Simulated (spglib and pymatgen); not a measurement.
Simulated powder pattern, Cu Kα1, λ = 1.54056 Å (kinematic, ideal powder, no thermal factors, no anomalous dispersion; the 14 strongest lines at most, above 1 %, up to 2θ = 90°):

```tsv
2θ (°)	I/Imax (%)
20.93	100
29.77	33
38.44	51
42.60	34
43.38	76
47.92	74
48.64	62
58.07	15
62.43	10
68.36	8.9
70.11	16
74.64	21
78.52	24
82.36	7.9
```

Q: Pick the candidate that matches the pattern.
A. Al2Cu, I4/mcm (No. 140), a = b = 5.9978 Å, c = 4.7855 Å, α = β = γ = 90.00°
B. AlP, F-43m (No. 216), a = b = c = 5.4730 Å, α = β = γ = 90.00°
C. AlAs, F-43m (No. 216), a = b = c = 5.6758 Å, α = β = γ = 90.00°
D. AlCu3, Pmmn, origin choice 1 (No. 59), a = 4.1725 Å, b = 5.1070 Å, c = 4.5117 Å, α = β = γ = 90.00°

A: A, Al2Cu, I4/mcm (No. 140), a = b = 5.9978 Å, c = 4.7855 Å, α = β = γ = 90.00°

Other candidates: AlCu3, DFT-relaxed, Materials Project mp-12802; AlP, DFT-relaxed, Materials Project mp-1550; AlAs, DFT-relaxed, Materials Project mp-2172.

Coordinates from mp-998 of the Materials Project (computed, not measured). Worked out with spglib and pymatgen to 0.01 Å.
